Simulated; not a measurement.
Species: MoF$_{2}$, net charge 0, quintet state. The spin state was set by rule; other spins were not relaxed. SMILES: [F][Mo][F]
Structure (B3LYP-D3(BJ)/def2-TZVP minimum search):
```xyz
3

Mo     0.0024     0.0079    -0.2140
F      1.7355     0.0001     0.5193
F     -1.7466    -0.0368     0.4792
```
Charge 0, spin multiplicity 5.

Parts of the frozen-core correlation energy in def2-SVPD (hartree). Frozen orbitals: 6; correlated occupied orbitals by spin: 12 and 8; virtual: 62 and 66. Open shells are spin-unrestricted. Spin-orbit coupling is left out. Past Kr the def2 sets carry scalar-relativistic core potentials.

| term | value |
|---|---|
| reference (HF) | -266.35254 |
| MP2 opposite-spin | ___ |
| MP2 same-spin | ___ |
| CCSD correlation | -0.49604 |
| (T) | ___ |
| T1 diagnostic | 0.025 |
| largest doubles amplitude | 0.032 |
| <S^2> of the reference | 6.012 |

**Question.** Fill in the missing entries.

**Answer.** 
- MP2 opposite-spin, value: -0.33173
- MP2 same-spin, value: -0.15964
- (T), value: -0.01416
